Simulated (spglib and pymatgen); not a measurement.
Space group Fm-3m (No. 225); a = b = c = 6.0029 Å, α = β = γ = 90.00°

```csv
atom,site,symmetry,x,y,z
V,8c,-43m,0.2500,0.2500,0.2500
V,4a,m-3m,0.0000,0.0000,0.0000
Re,4b,m-3m,0.5000,0.5000,0.5000
```

In the conventional cell, repeated periodically, the V atom at (0.0000, 0.0000, 0.0000) of the first cell is removed; no atom relaxes.

Task: Give the symmetry of the changed crystal and its independent sites.

Result: Cubic, point group m-3m (order 48, from 48), Pearson symbol cP15. Geometry alone; nothing is said of energy. Sites in one of the equivalent settings:

Space group Pm-3m (No. 221); a = b = c = 6.003 Å, α = β = γ = 90.00°

```tsv
atom	site	symmetry	x	y	z
V	8g	.3m	0.2500	0.2500	0.2500
Re	3d	4/mm.m	0.0000	0.0000	0.5000
V	3c	4/mm.m	0.0000	0.5000	0.5000
Re	1b	m-3m	0.5000	0.5000	0.5000
```

Coordinates from mp-865385 of the Materials Project (computed, not measured). Worked out with spglib and pymatgen to 0.01 Å.
